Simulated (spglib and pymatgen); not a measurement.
This cell was written in a non-standard basis with a shifted origin.

```
NaCe(PSe3)2
1.0
    1.63511     7.58967    -0.63925
   -6.60418    10.24419     9.80224
   11.49521    -2.35819     1.40490
Ce Na P Se
4 4 8 24
Direct
  0.88540   0.59171   0.55174
  0.69840   0.27871   0.56114
  0.98440   0.27871   0.06114
  0.17140   0.59171   0.05174
  0.18350   0.79411   0.54204
  0.40130   0.07631   0.57084
  0.68630   0.07631   0.07084
  0.46850   0.79411   0.04204
  0.01700   0.74021   0.86044
  0.85280   0.13021   0.75244
  0.74280   0.74021   0.36044
  0.35360   0.61531   0.73434
  0.12700   0.13021   0.25244
  0.65600   0.61531   0.23434
  0.21380   0.25511   0.37854
  0.51620   0.25511   0.87854
  0.92650   0.62411   0.85014
  0.35580   0.48591   0.54034
  0.94330   0.24631   0.76274
  0.34150   0.02421   0.05024
  0.85030   0.02421   0.55024
  0.06550   0.62411   0.35014
  0.75500   0.81931   0.24964
  0.51400   0.38451   0.07254
  0.43450   0.14181   0.88654
  0.01950   0.84621   0.06264
  0.53630   0.52731   0.83514
  0.43530   0.72861   0.72634
  0.64930   0.52731   0.33514
  0.52830   0.84621   0.56264
  0.33350   0.34311   0.77774
  0.84660   0.81931   0.74964
  0.52210   0.14181   0.38654
  0.11480   0.05111   0.36324
  0.22050   0.34311   0.27774
  0.80430   0.24631   0.26274
  0.91260   0.48591   0.04034
  0.95720   0.38451   0.57254
  0.34770   0.72861   0.22634
  0.02320   0.05111   0.86324
```

Problem. Determine the space group and list the independent atoms.

Solution. Monoclinic, point group 2/m, Pearson symbol mP40; the primitive cell holds 40 atoms. Sites, in one of the equivalent choices of origin:

Space group P2₁/c (No. 14); a = 12.2893 Å, b = 7.7901 Å, c = 11.8184 Å, α = 90.00°, β = 111.56°, γ = 90.00°

```
atom  site  symmetry       x       y       z
----  ----  --------  ------  ------  ------
Na      4e         1  0.1411  0.3925  0.3767
Ce      4e         1  0.3435  0.6070  0.0888
P       4e         1  0.1950  0.8871  0.2490
P       4e         1  0.3199  0.0988  0.2478
Se      4e         1  0.1159  0.7958  0.0591
Se      4e         1  0.6889  0.1805  0.1452
Se      4e         1  0.0890  0.9956  0.3452
Se      4e         1  0.5507  0.4716  0.3168
Se      4e         1  0.2066  0.2938  0.1265
Se      4e         1  0.4079  0.1935  0.4366
```

Coordinates from mp-569618 of the Materials Project (computed, not measured). Analysis: spglib and pymatgen, 0.01 Å.
